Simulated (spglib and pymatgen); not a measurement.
# La$_{5}$Rh$_{4}$: a form to analyse

Here is the system:

```cif
data_La20Rh16
_chemical_formula_sum 'La20 Rh16'
_space_group_name_H-M_alt 'P 1'
_space_group_IT_number 1
_cell_length_a 7.64637
_cell_length_b 15.42701
_cell_length_c 7.72426
_cell_angle_alpha 90.000
_cell_angle_beta 90.000
_cell_angle_gamma 90.000
loop_
_space_group_symop_operation_xyz
  'x, y, z'
loop_
_atom_site_label
_atom_site_type_symbol
_atom_site_fract_x
_atom_site_fract_y
_atom_site_fract_z
_atom_site_occupancy
La1 La 0.66061 0.62204 0.16457 1
La2 La 0.33939 0.37796 0.83543 1
La3 La 0.83939 0.37796 0.66457 1
La4 La 0.16061 0.62204 0.33543 1
La5 La 0.16061 0.87796 0.33543 1
La6 La 0.83939 0.12204 0.66457 1
La7 La 0.33939 0.12204 0.83543 1
La8 La 0.66061 0.87796 0.16457 1
La9 La 0.50390 0.59055 0.68201 1
La10 La 0.49610 0.40945 0.31799 1
La11 La 0.99610 0.40945 0.18201 1
La12 La 0.00390 0.59055 0.81799 1
La13 La 0.00390 0.90945 0.81799 1
La14 La 0.99610 0.09055 0.18201 1
La15 La 0.49610 0.09055 0.31799 1
La16 La 0.50390 0.90945 0.68201 1
La17 La 0.81444 0.75000 0.52436 1
La18 La 0.18556 0.25000 0.47564 1
La19 La 0.68556 0.25000 0.02436 1
La20 La 0.31444 0.75000 0.97564 1
Rh1 Rh 0.68746 0.45884 0.97079 1
Rh2 Rh 0.31254 0.54116 0.02921 1
Rh3 Rh 0.81254 0.54116 0.47079 1
Rh4 Rh 0.18746 0.45884 0.52921 1
Rh5 Rh 0.18746 0.04116 0.52921 1
Rh6 Rh 0.81254 0.95884 0.47079 1
Rh7 Rh 0.31254 0.95884 0.02921 1
Rh8 Rh 0.68746 0.04116 0.97079 1
Rh9 Rh 0.46983 0.75000 0.38968 1
Rh10 Rh 0.53017 0.25000 0.61032 1
Rh11 Rh 0.03017 0.25000 0.88968 1
Rh12 Rh 0.96983 0.75000 0.11032 1
Rh13 Rh 0.69895 0.75000 0.86135 1
Rh14 Rh 0.30105 0.25000 0.13865 1
Rh15 Rh 0.80105 0.25000 0.36135 1
Rh16 Rh 0.19895 0.75000 0.63865 1
```

Question: Reduce this cell to its standard setting and name the space group.

Answer: Orthorhombic, point group mmm, Pearson symbol oP36; the primitive cell holds 36 atoms. Sites, in one of the equivalent choices of origin:

Space group Pnma (No. 62); a = 7.6464 Å, b = 15.4270 Å, c = 7.7243 Å, α = 90.00°, β = 90.00°, γ = 90.00°

```csv
atom,site,symmetry,x,y,z
La,8d,1,0.1606,0.6220,0.3354
La,8d,1,0.4961,0.0905,0.3180
La,4c,.m.,0.1856,0.2500,0.4756
Rh,8d,1,0.1875,0.0412,0.5292
Rh,4c,.m.,0.0302,0.2500,0.8897
Rh,4c,.m.,0.3011,0.2500,0.1387
```

Structure: Materials Project mp-1197877, relaxed with DFT. (spglib and pymatgen; tolerance 0.01 Å.)
